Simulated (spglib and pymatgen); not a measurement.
Simulated powder pattern, Fe Kα, λ = 1.93735 Å (kinematic, ideal powder, no thermal factors, no anomalous dispersion; the 14 strongest lines at most, above 1 %, up to 2θ = 90°):

```json
[
 {"2θ (°)": "15.49", "I/Imax (%)": "50"},
 {"2θ (°)": "30.72", "I/Imax (%)": "79"},
 {"2θ (°)": "37.64", "I/Imax (%)": "8.4"},
 {"2θ (°)": "40.92", "I/Imax (%)": "78"},
 {"2θ (°)": "41.35", "I/Imax (%)": "56"},
 {"2θ (°)": "47.68", "I/Imax (%)": "25"},
 {"2θ (°)": "49.71", "I/Imax (%)": "100"},
 {"2θ (°)": "54.28", "I/Imax (%)": "62"},
 {"2θ (°)": "63.68", "I/Imax (%)": "22"},
 {"2θ (°)": "70.46", "I/Imax (%)": "24"},
 {"2θ (°)": "71.63", "I/Imax (%)": "20"},
 {"2θ (°)": "75.10", "I/Imax (%)": "28"},
 {"2θ (°)": "77.82", "I/Imax (%)": "9.4"},
 {"2θ (°)": "80.35", "I/Imax (%)": "21"}
]
```

**Question.** Which structure gives this pattern?
(A) La(SiRu)2, I4/mmm (No. 139), a = b = 4.2316 Å, c = 9.9824 Å, α = β = γ = 90.00°
(B) LaSi3Os, I4mm (No. 107), a = b = 4.2859 Å, c = 9.9799 Å, α = β = γ = 90.00°
(C) Ce(SiRu)2, I4/mmm (No. 139), a = b = 4.1971 Å, c = 9.7002 Å, α = β = γ = 90.00°
(D) LaSiRu, P4/nmm, origin choice 1 (No. 129), a = b = 4.2469 Å, c = 7.1899 Å, α = β = γ = 90.00°

**Answer.** D, LaSiRu, P4/nmm, origin choice 1 (No. 129), a = b = 4.2469 Å, c = 7.1899 Å, α = β = γ = 90.00°

Other candidates: LaSi3Os, DFT-relaxed, Materials Project mp-1069882; Ce(SiRu)2, DFT-relaxed, Materials Project mp-3566; La(SiRu)2, DFT-relaxed, Materials Project mp-5105.

Coordinates from mp-4579 of the Materials Project (computed, not measured). By spglib and pymatgen, symprec 0.01 Å.
